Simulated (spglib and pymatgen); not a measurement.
Space group Ibam (No. 72); a = 5.187 Å, b = 10.598 Å, c = 12.903 Å, α = β = γ = 90.00°

| atom | site | symmetry | x | y | z |
|---|---|---|---|---|---|
| Tl | 8j | ..m | 0.2517 | 0.1301 | 0.0000 |
| Fe | 4b | 222 | 0.0000 | 0.5000 | 0.2500 |
| Fe | 8g | .2. | 0.0000 | 0.2554 | 0.2500 |
| S | 16k | 1 | 0.2448 | 0.1245 | 0.3355 |

**Question.** Generate every atomic position in the conventional cell.

**Answer.** 36 atoms, in fractional coordinates:

```tsv
atom	x	y	z
Tl	0.2483	0.3699	0.5000
Tl	0.2483	0.6301	0.0000
Tl	0.2517	0.1301	0.0000
Tl	0.2517	0.8699	0.5000
Tl	0.7483	0.1301	0.5000
Tl	0.7483	0.8699	0.0000
Tl	0.7517	0.3699	0.0000
Tl	0.7517	0.6301	0.5000
Fe	0.0000	0.5000	0.2500
Fe	0.0000	0.5000	0.7500
Fe	0.5000	0.0000	0.2500
Fe	0.5000	0.0000	0.7500
Fe	0.0000	0.2554	0.2500
Fe	0.0000	0.2554	0.7500
Fe	0.0000	0.7446	0.2500
Fe	0.0000	0.7446	0.7500
Fe	0.5000	0.2446	0.2500
Fe	0.5000	0.2446	0.7500
Fe	0.5000	0.7554	0.2500
Fe	0.5000	0.7554	0.7500
S	0.2448	0.1245	0.3355
S	0.2448	0.1245	0.6645
S	0.2448	0.8755	0.1645
S	0.2448	0.8755	0.8355
S	0.2552	0.3755	0.1645
S	0.2552	0.3755	0.8355
S	0.2552	0.6245	0.3355
S	0.2552	0.6245	0.6645
S	0.7448	0.3755	0.3355
S	0.7448	0.3755	0.6645
S	0.7448	0.6245	0.1645
S	0.7448	0.6245	0.8355
S	0.7552	0.1245	0.1645
S	0.7552	0.1245	0.8355
S	0.7552	0.8755	0.3355
S	0.7552	0.8755	0.6645
```

The structure is the DFT-relaxed one (GGA, GGA+U or r2SCAN) of Materials Project entry mp-17488. (spglib and pymatgen; tolerance 0.01 Å.)
